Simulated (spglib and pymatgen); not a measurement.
Simulated powder pattern, Cu Kα, λ = 1.54184 Å (kinematic, ideal powder, no thermal factors, no anomalous dispersion; the 14 strongest lines at most, above 1 %, up to 2θ = 90°):

```tsv
2θ (°)	I/Imax (%)
29.92	6.6
32.59	46
33.01	8.3
34.27	100
42.82	48
45.15	11
47.07	26
54.83	21
55.11	7.4
59.77	10
62.16	15
65.51	19
72.94	21
84.97	11
```

Task: Pick the candidate that matches the pattern.
(A) Sm2Ga3Cu, P3m1 (No. 156), a = b = 4.3776 Å, c = 7.4956 Å, α = β = 90.00°, γ = 120.00°
(B) Sm(AgGe)2, I4/mmm (No. 139), a = b = 4.2419 Å, c = 11.1035 Å, α = β = γ = 90.00°
(C) Sm2GaNi2, Immm (No. 71), a = 4.2363 Å, b = 5.3605 Å, c = 8.3768 Å, α = β = γ = 90.00°
(D) SmGa3Ag, I-4m2 (No. 119), a = b = 4.2236 Å, c = 10.8530 Å, α = β = γ = 90.00°

Result: D, SmGa3Ag, I-4m2 (No. 119), a = b = 4.2236 Å, c = 10.8530 Å, α = β = γ = 90.00°

Other candidates: Sm2Ga3Cu, DFT-relaxed, Materials Project mp-1219195; Sm2GaNi2, DFT-relaxed, Materials Project mp-1206871; Sm(AgGe)2, DFT-relaxed, Materials Project mp-972680.

The structure is the DFT-relaxed one (GGA, GGA+U or r2SCAN) of Materials Project entry mp-1218984. By spglib and pymatgen, symprec 0.01 Å.
